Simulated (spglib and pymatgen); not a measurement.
**Ir(Cl2F3)2 in P2₁/c**

Space group P2₁/c (No. 14); a = 5.200 Å, b = 11.039 Å, c = 7.343 Å, α = γ = 90.00°, β = 93.83°

```json
[
 {"atom": "Ir", "site": "2d", "symmetry": "-1", "x": "0.5000", "y": "0.0000", "z": "0.5000"},
 {"atom": "Cl", "site": "4e", "symmetry": "1", "x": "0.2745", "y": "0.3541", "z": "0.4707"},
 {"atom": "Cl", "site": "4e", "symmetry": "1", "x": "0.0307", "y": "0.6518", "z": "0.3859"},
 {"atom": "F", "site": "4e", "symmetry": "1", "x": "0.6517", "y": "0.4295", "z": "0.2132"},
 {"atom": "F", "site": "4e", "symmetry": "1", "x": "0.6044", "y": "0.1331", "z": "0.3636"},
 {"atom": "F", "site": "4e", "symmetry": "1", "x": "0.1936", "y": "0.4182", "z": "0.0400"}
]
```

Q: How many optical modes are there at Γ, of which symmetry, and which show in IR and Raman spectra?

A: Point group 2/m, 22 atoms in the primitive cell, 66 modes. Γ = 15Ag + 15Bg + 18Au + 18Bu. Acoustic: Au + 2Bu. IR active: 17Au + 16Bu. Raman active: 15Ag + 15Bg. Silent: none. (Labels as in phonopy's character tables, standard setting.)

Structure: Materials Project mp-29870, relaxed with DFT. (spglib and pymatgen; tolerance 0.01 Å.)
